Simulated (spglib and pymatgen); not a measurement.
Film: ErSeI, Pmmn, origin choice 1 (No. 59), a = 4.1808 Å, b = 5.5757 Å, c = 9.5780 Å, α = β = γ = 90.00°.

Substrate: Ge, Fd-3m, origin choice 1 (No. 227), a = b = c = 5.6749 Å, α = β = γ = 90.00°; face (111).

Task: Find a small coincidence cell for low-index faces of ErSeI on Ge (111), and its misfit.

Result: Several could match; the one computed here: lattice matching after Zur and McGill, cells up to 250 Å², about 3 % in length and 1 % in angle, strain as put on the film; geometry alone, chemistry at the interface ignored.

| film face | film meshes | substrate meshes | area (Å²) | side 1 (Å) | side 2 (Å) | angle (°) | strain 1 (%) | strain 2 (%) |
|---|---|---|---|---|---|---|---|---|
| (100) | none | – | – | – | – | – | – | – |
| (010) | none | – | – | – | – | – | – | – |
| (001) | none | – | – | – | – | – | – | – |
| (110) | 3 | 14 | 195.2 | 6.95 | 28.09 | 90.0 | -0.3 | -2.2 |

Ge: Coordinates from mp-32 of the Materials Project (computed, not measured).

The structure is the DFT-relaxed one (GGA, GGA+U or r2SCAN) of Materials Project entry mp-28458. By spglib and pymatgen, symprec 0.01 Å.
